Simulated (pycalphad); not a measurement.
CALPHAD calculation (pycalphad, COST 507 light-alloy database (1999)), 1 atm. The database dates from 1999; later assessments differ in places, in temperatures and in the compounds included. Amounts are mole fractions of atoms.

Q: Give the equilibrium state of Al-22.1Ta (at.%) at 1600 K.

A: 
```
T = 1600.00 K, P = 101325 Pa, N = 1 mol of atoms
G = -109960 J/mol, H = 11512 J/mol, S = 75.92 J/(mol K)  (SER reference)
chemical potentials (J/mol): Al -92016, Ta -173214
phase             fraction      x(Al)      x(Ta)
AL3M_D022           0.8699     0.7500     0.2500
LIQUID              0.1301     0.9730     0.0270
```

Q: Give the equilibrium state of Al-22.1Ta (at.%) at 700 K.

A: AL3M_D022, fraction 0.884, with 25.0 Ta at.%; fcc, fraction 0.116, with 0.01 Ta at.%.

Database names, with the compositions (at.%) that they take in these runs: AL3M_D022: Al 75 Ta 25.
